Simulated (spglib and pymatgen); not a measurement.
**Ba2HoTaO6 structure problem**

```
Ba2HoTaO6
1.0
   -3.00709     3.00709     4.26560
    3.00709    -3.00709     4.26560
    3.00709     3.00709    -4.26560
Ba Ho Ta O
2 1 1 6
Direct
  0.75000   0.25000   0.50000
  0.25000   0.75000   0.50000
  0.00000   0.00000   0.00000
  0.50000   0.50000   0.00000
  0.75612   0.71631   0.47243
  0.24388   0.28369   0.52757
  0.71631   0.24388   0.96019
  0.28369   0.75612   0.03981
  0.26364   0.26364   0.00000
  0.73636   0.73636   0.00000
```

Task: Compute the reciprocal basis b1, b2, b3 (a_i·b_j = 2π δ_ij).

Result: rows in 1/Å:
```
0.0000  1.0447  0.7365
1.0447  0.0000  0.7365
1.0447  1.0447  0.0000
```

Zone volume 1.608 Å⁻³.

Task: How many irreducible k-points remain of a Γ-centred 6×6×6 mesh, with time reversal?

Result: 36 of 216.

Coordinates from mp-13000 of the Materials Project (computed, not measured). Worked out with spglib and pymatgen to 0.01 Å.
